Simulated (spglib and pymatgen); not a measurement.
Total pair distribution g(r) of the ideal crystal, all pairs weighted alike, broadened by a Gaussian of σ = 0.08 Å:

```json
[
 {"r (Å)": "2.2", "g(r)": "0.00"},
 {"r (Å)": "2.3", "g(r)": "0.01"},
 {"r (Å)": "2.4", "g(r)": "0.22"},
 {"r (Å)": "2.5", "g(r)": "1.60"},
 {"r (Å)": "2.6", "g(r)": "3.62"},
 {"r (Å)": "2.7", "g(r)": "4.21"},
 {"r (Å)": "2.8", "g(r)": "3.52"},
 {"r (Å)": "2.9", "g(r)": "1.88"},
 {"r (Å)": "3.0", "g(r)": "0.84"},
 {"r (Å)": "3.1", "g(r)": "1.01"},
 {"r (Å)": "3.2", "g(r)": "1.05"},
 {"r (Å)": "3.3", "g(r)": "0.78"},
 {"r (Å)": "3.4", "g(r)": "0.82"},
 {"r (Å)": "3.5", "g(r)": "0.56"},
 {"r (Å)": "3.6", "g(r)": "0.31"},
 {"r (Å)": "3.7", "g(r)": "0.24"},
 {"r (Å)": "3.8", "g(r)": "0.07"},
 {"r (Å)": "3.9", "g(r)": "0.02"},
 {"r (Å)": "4.0", "g(r)": "0.08"},
 {"r (Å)": "4.1", "g(r)": "0.13"},
 {"r (Å)": "4.2", "g(r)": "0.34"},
 {"r (Å)": "4.3", "g(r)": "1.40"},
 {"r (Å)": "4.4", "g(r)": "2.46"},
 {"r (Å)": "4.5", "g(r)": "2.46"},
 {"r (Å)": "4.6", "g(r)": "1.56"},
 {"r (Å)": "4.7", "g(r)": "0.63"},
 {"r (Å)": "4.8", "g(r)": "0.53"},
 {"r (Å)": "4.9", "g(r)": "0.78"},
 {"r (Å)": "5.0", "g(r)": "1.09"},
 {"r (Å)": "5.1", "g(r)": "1.25"},
 {"r (Å)": "5.2", "g(r)": "1.62"},
 {"r (Å)": "5.3", "g(r)": "1.42"},
 {"r (Å)": "5.4", "g(r)": "1.13"},
 {"r (Å)": "5.5", "g(r)": "1.09"},
 {"r (Å)": "5.6", "g(r)": "0.92"},
 {"r (Å)": "5.7", "g(r)": "0.79"},
 {"r (Å)": "5.8", "g(r)": "0.84"},
 {"r (Å)": "5.9", "g(r)": "1.07"},
 {"r (Å)": "6.0", "g(r)": "1.06"}
]
```

Task: Which structure gives this pair distribution?
(A) Tb6RuBr10, P-1 (No. 2), a = 7.3604 Å, b = 9.1178 Å, c = 9.1460 Å, α = 108.27°, β = 96.94°, γ = 106.03°
(B) Tb2Ru2O7, Fd-3m, origin choice 1 (No. 227), a = b = c = 10.1803 Å, α = β = γ = 90.00°
(C) Tb(Al5Ru)2, Cmcm (No. 63), a = 9.0242 Å, b = 10.2011 Å, c = 9.0803 Å, α = β = γ = 90.00°
(D) Tb3RuO7, Cmcm (No. 63), a = 10.5131 Å, b = 7.2477 Å, c = 7.3550 Å, α = β = γ = 90.00°

Result: C, Tb(Al5Ru)2, Cmcm (No. 63), a = 9.0242 Å, b = 10.2011 Å, c = 9.0803 Å, α = β = γ = 90.00°

Other candidates: Tb2Ru2O7, DFT-relaxed, Materials Project mp-15161; Tb3RuO7, DFT-relaxed, Materials Project mp-1191047; Tb6RuBr10, DFT-relaxed, Materials Project mp-1188684.

Structure: Materials Project mp-1208361, relaxed with DFT. Worked out with spglib and pymatgen to 0.01 Å.
